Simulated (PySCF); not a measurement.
C2Br2ClF. Atoms are numbered in the order given.

```xyz
6

F     -2.3985    -0.2676     0.0000
C     -1.1579    -0.7455     0.0000
Cl    -1.0800    -2.4615     0.0000
C     -0.0787     0.0780     0.0000
Br    -0.3324     1.9462     0.0000
Br     1.6857    -0.5674     0.0000
```
Charge 0, spin multiplicity 1.

Geometry optimised at PBE-D3(BJ)/def2-SVP. This is a generated structure with no PubChem entry under its InChIKey; it may be hypothetical.

The numbers are results of PBE/def2-TZVP run with PySCF, not measurements.

Gas-phase values at a fixed geometry.

Computed frontier levels, gap, dipole moment and polarisability:
* **highest occupied level**: -6.08 eV
* **lowest empty level**: -2.11 eV
* **orbital gap**: 3.96 eV
* **dipole moment**: 0.43 D
* **quadrupole, principal values (traceless, Buckingham form, about the centre of nuclear charge)**: -2.23, -1.38, 3.61 D·Å
* **mean static polarisability**: 78.6 bohr³ (11.65 Å³)
* **polarisability, principal values**: 47.7, 84.6, 103.6 bohr³
